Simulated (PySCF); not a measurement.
difluoro(methoxymethyl)borane (C2H5BF2O), SMILES COCB(F)F. Atoms are numbered in the order given.

```xyz
11

C     -0.0776     2.5989     0.0000
O      0.4166     1.2873     0.0000
C     -0.6003     0.3232     0.0000
B     -0.0129    -1.1297     0.0000
F     -0.8390    -2.1667     0.0000
F      1.2797    -1.3816     0.0000
H      0.7832     3.2825     0.0000
H     -0.6976     2.8067     0.8968
H     -0.6976     2.8067    -0.8968
H     -1.2777     0.4281     0.8809
H     -1.2777     0.4281    -0.8809
```

Coordinates come from a r2SCAN-D4/def2-SVP optimisation. One conformer was computed; it need not be the lowest.

Two levels are set side by side: PBE/pcSseg-1 (PySCF) and B3LYP/pcSseg-1 (PySCF). GIAO shifts against BF3 (¹¹B), CFCl3 (¹⁹F), H2O (¹⁷O), TMS (¹H), TMS (¹³C) at the same level; non-relativistic, no solvent, atoms listed together averaged. Differences are taken from unrounded values.

```csv
quantity,B3LYP,PBE,PBE minus B3LYP
δ(¹³C) of C1 (ppm),66.2,67.3,1.0
δ(¹⁷O) of O2 (ppm),8.6,15.4,6.9
δ(¹³C) of C3 (ppm),63.6,65.2,1.6
δ(¹¹B) of B4 (ppm),17.4,16.9,-0.5
"δ(¹H) of H10, H11 (ppm)",3.40,3.52,0.12
```

Rough cost on one machine, each run with all the roots and properties that it gave: B3LYP against PBE within a factor of 2.
